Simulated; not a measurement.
PBE against B3LYP (VWN5) for Al(Me)3(OH2), multiplicity 1. Each level is taken at its own relaxed geometries (where no basis is named, def2-TZVP; DFT functionals carry a dispersion term only where D3 is named).

The structure compared is the lowest at B3LYP (VWN5) among those that both levels reach and that pass the checks made (modes over 15 cm⁻¹, clear bonding, no singlet with degenerate open orbitals and, where defined, T1 under 0.022 for singlets or 0.03 for open shells and <S²> within 0.1 of the pure value). Its geometry at B3LYP (VWN5):

```xyz
16

Al    -0.1715     0.0029     0.0752
C      0.3774    -1.6859     0.9654
H     -0.2762    -1.9013     1.8184
H      1.3975    -1.6580     1.3658
H      0.3057    -2.5608     0.3081
C     -1.8576    -0.0025    -0.9532
H     -2.7262     0.0235    -0.2851
H     -1.9691    -0.8978    -1.5736
H     -1.9489     0.8648    -1.6154
C      0.4079     1.7166     0.8955
H      1.4273     1.6865     1.2975
H     -0.2418     1.9791     1.7382
H      0.3525     2.5648     0.2024
O      1.2612    -0.0433    -1.4340
H      1.8337     0.7351    -1.4253
H      1.8281    -0.8239    -1.3799
```
Charge 0, spin multiplicity 1.

```tsv
quantity	PBE	B3LYP (VWN5)	PBE − B3LYP (VWN5)
mean C–Al bond (Å)	1.988	1.983	+0.006
mean C–H bond (Å)	1.103	1.096	+0.007
mean O–Al bond (Å)	2.099	2.081	+0.017
mean O–H bond (Å)	0.975	0.966	+0.009
highest mode (cm⁻¹)	3744	3848	-104
harmonic zero-point energy (kcal/mol)	79.83	81.70	-1.87
```

The ab initio and DFT runs are restricted. Only some starts were tried; other isomers or loose complexes may lie lower. Modes are matched by rank, not by symmetry. 

B3LYP (VWN5) is itself an approximate functional, so these are differences between two approximations. Differences are taken before rounding.
Bonds are judged by distance (1.2 times the sum of covalent radii, 1.32 for bridging hydrogen, 1.5 where pieces are held stiffly; atoms across a flat four-ring of two O, N, S or halogen bridges, and doubly bridged s-block atoms, are not joined).
